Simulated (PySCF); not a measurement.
Gas-phase reaction: 4 GaH(CH₃)₂ ⇌ 4 GaH + C₃H₄ (cyclic) + 5 CH₄

Energies from PySCF, thermal terms from the rigid-rotor harmonic-oscillator model, ideal gas at 1 bar. † marks an energy on the PBE0/def2-TZVP geometry and frequencies; other levels use their own. 6-31G* has spherical d functions here. All species are closed-shell singlets. B3LYP is the form with VWN-RPA correlation. Ga: all electrons, no relativistic terms. Methyl groups turn as free rotors in GaH(CH₃)₂. GaH(CH₃)₂, GaH: computed as isolated molecules; such fragments, hydroxides, amides, oligomers or adducts are transient or little studied in the gas. The harmonic model lacks anharmonicity and excited electronic states, which grow with temperature; levels with a mode under 35 cm⁻¹ are left out.

| level | ΔE electronic, kJ | ΔH°(298 K), kJ | ΔS°(298 K), J/K | ΔG°(1400 K), kJ |
|---|---|---|---|---|
| B3LYP/6-31G* | 481 | 469 | 694 | -465 |
| BLYP/def2-TZVP† | 448 | 437 | 694 | -495 |
| HF/def2-TZVP† | 494 | 482 | 694 | -450 |
| M06-2X/def2-TZVP† | 645 | 633 | 694 | -299 |
| PBE0/def2-TZVP | 658 | 647 | 694 | -285 |
| ωB97X-V/def2-TZVP† | 692 | 680 | 694 | -252 |
ΔH° is lowest at BLYP/def2-TZVP† and highest at ωB97X-V/def2-TZVP†. No reference value is set beside these.
